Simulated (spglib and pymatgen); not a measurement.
Space group Amm2 (No. 38); a = 3.122 Å, b = 3.223 Å, c = 8.569 Å, α = 90.00°, β = 90.00°, γ = 90.00°

```csv
atom,site,symmetry,x,y,z
Ta,2a,mm2,0.0000,0.0000,0.1460
B,2b,mm2,0.5000,0.5000,0.0586
B,2a,mm2,0.0000,0.0000,0.4397
Mo,2b,mm2,0.5000,0.5000,0.3557
```

All B atoms are moved by 0.15 Å along [100], the rest is kept.

Task: What space group results, and how do the sites split?

Result: Monoclinic, point group m (order 2, from 4), Pearson symbol mS8. (No energy is implied.) Sites in one of the equivalent settings:

Space group Cm (No. 8); a = 8.5689 Å, b = 3.2232 Å, c = 3.1221 Å, α = 90.00°, β = 90.00°, γ = 90.00°

```
atom  site  symmetry       x       y       z
----  ----  --------  ------  ------  ------
Ta      2a         m  0.1460  0.0000  0.0000
B       2a         m  0.0586  0.5000  0.5480
B       2a         m  0.4397  0.0000  0.0480
Mo      2a         m  0.3557  0.5000  0.5000
```

The structure is the DFT-relaxed one (GGA, GGA+U or r2SCAN) of Materials Project entry mp-1217965. (spglib and pymatgen; tolerance 0.01 Å.)
